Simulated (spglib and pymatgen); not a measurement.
Pr(PPt)₂ in I4/mmm

Space group I4/mmm (No. 139); a = b = 4.303 Å, c = 19.215 Å, α = β = γ = 90.00°

```json
[
 {"atom": "Pr", "site": "4e", "symmetry": "4mm", "x": "0.0000", "y": "0.0000", "z": "0.3746"},
 {"atom": "P", "site": "4e", "symmetry": "4mm", "x": "0.0000", "y": "0.0000", "z": "0.0698"},
 {"atom": "P", "site": "4d", "symmetry": "-4m2", "x": "0.0000", "y": "0.5000", "z": "0.2500"},
 {"atom": "Pt", "site": "4e", "symmetry": "4mm", "x": "0.0000", "y": "0.0000", "z": "0.1942"},
 {"atom": "Pt", "site": "4c", "symmetry": "mmm.", "x": "0.0000", "y": "0.5000", "z": "0.0000"}
]
```

Q: Decompose the zone-centre vibrations into irreducible representations and say which are IR or Raman active.

A: Point group 4/mmm, 10 atoms in the primitive cell, 30 modes. Γ = 3A1g + B1g + 4Eg + 5A2u + B2u + 6Eu. Acoustic: A2u + Eu. IR active: 4A2u + 5Eu. Raman active: 3A1g + B1g + 4Eg. Silent: B2u. (Labels as in phonopy's character tables, standard setting.)

Structure: Materials Project mp-1205688, relaxed with DFT. Worked out with spglib and pymatgen to 0.01 Å.
